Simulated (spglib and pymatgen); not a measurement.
Space group Cmce (No. 64); a = 23.2877 Å, b = 8.7388 Å, c = 8.7698 Å, α = 90.00°, β = 90.00°, γ = 90.00°

```json
[
 {"atom": "K", "site": "8d", "symmetry": "2..", "x": "0.0777", "y": "0.0000", "z": "0.0000"},
 {"atom": "K", "site": "8d", "symmetry": "2..", "x": "0.2344", "y": "0.0000", "z": "0.0000"},
 {"atom": "Sn", "site": "8d", "symmetry": "2..", "x": "0.4156", "y": "0.0000", "z": "0.0000"},
 {"atom": "Te", "site": "16g", "symmetry": "1", "x": "0.1496", "y": "0.1848", "z": "0.3148"},
 {"atom": "Te", "site": "8f", "symmetry": "m..", "x": "0.0000", "y": "0.3331", "z": "0.1667"}
]
```

Task: Generate every atomic position in the conventional cell.

Result: 48 atoms, in fractional coordinates:

```
atom       x       y       z
----  ------  ------  ------
K     0.0777  0.0000  0.0000
K     0.0777  0.5000  0.5000
K     0.4223  0.0000  0.5000
K     0.4223  0.5000  0.0000
K     0.5777  0.0000  0.5000
K     0.5777  0.5000  0.0000
K     0.9223  0.0000  0.0000
K     0.9223  0.5000  0.5000
K     0.2344  0.0000  0.0000
K     0.2344  0.5000  0.5000
K     0.2656  0.0000  0.5000
K     0.2656  0.5000  0.0000
K     0.7344  0.0000  0.5000
K     0.7344  0.5000  0.0000
K     0.7656  0.0000  0.0000
K     0.7656  0.5000  0.5000
Sn    0.0844  0.0000  0.5000
Sn    0.0844  0.5000  0.0000
Sn    0.4156  0.0000  0.0000
Sn    0.4156  0.5000  0.5000
Sn    0.5844  0.0000  0.0000
Sn    0.5844  0.5000  0.5000
Sn    0.9156  0.0000  0.5000
Sn    0.9156  0.5000  0.0000
Te    0.1496  0.1848  0.3148
Te    0.1496  0.3152  0.8148
Te    0.1496  0.6848  0.1852
Te    0.1496  0.8152  0.6852
Te    0.3504  0.1848  0.1852
Te    0.3504  0.3152  0.6852
Te    0.3504  0.6848  0.3148
Te    0.3504  0.8152  0.8148
Te    0.6496  0.1848  0.1852
Te    0.6496  0.3152  0.6852
Te    0.6496  0.6848  0.3148
Te    0.6496  0.8152  0.8148
Te    0.8504  0.1848  0.3148
Te    0.8504  0.3152  0.8148
Te    0.8504  0.6848  0.1852
Te    0.8504  0.8152  0.6852
Te    0.0000  0.1669  0.6667
Te    0.0000  0.3331  0.1667
Te    0.0000  0.6669  0.8333
Te    0.0000  0.8331  0.3333
Te    0.5000  0.1669  0.8333
Te    0.5000  0.3331  0.3333
Te    0.5000  0.6669  0.6667
Te    0.5000  0.8331  0.1667
```

The structure is the DFT-relaxed one (GGA, GGA+U or r2SCAN) of Materials Project entry mp-29835. By spglib and pymatgen, symprec 0.01 Å.
